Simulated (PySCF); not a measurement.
System: C4H5O2, charge -1, multiplicity 1. It need not be the lowest isomer of its formula. Whether it binds its extra electron was not tested at this geometry. 
Coordinates optimised at B3LYP-D3(BJ)/def2-TZVP (unnamed code):
SMILES: [CH2-]C(=O)C(C)=O
```xyz
11

C      1.9317    -0.2333     0.0495
C      0.6237    -0.4700    -0.3048
O      0.1439    -1.3558    -1.0841
C     -0.4075     0.4719     0.3331
O     -0.1659     1.3862     1.1061
C     -1.8442     0.1876    -0.0759
H      2.7253    -0.8511    -0.3544
H      2.1780     0.5679     0.7312
H     -1.9356     0.2488    -1.1616
H     -2.1017    -0.8416     0.1800
H     -2.5113     0.8957     0.4171
```
Charge -1, spin multiplicity 1.

Dispersion corrections to the total energy (kcal/mol) from the dftd3 and dftd4 libraries through PySCF: D3(BJ) without and D4 with the three-body term, each with the damping fitted for the functional named.

```
functional  D3(BJ)          D4
----------  ------  ----------
B2GP-PLYP    -2.87  (withheld)
BP86         -7.84       -7.44
BHLYP        -6.70       -6.26
PW6B95       -2.39       -4.92
CAM-B3LYP    -3.82  (withheld)
r2SCAN       -1.43  (withheld)
HF          -41.24      -21.70
```

Problem. What belongs in the gaps?

Solution. 
- B2GP-PLYP, D4: -2.38
- CAM-B3LYP, D4: -4.76
- r2SCAN, D4: -1.46
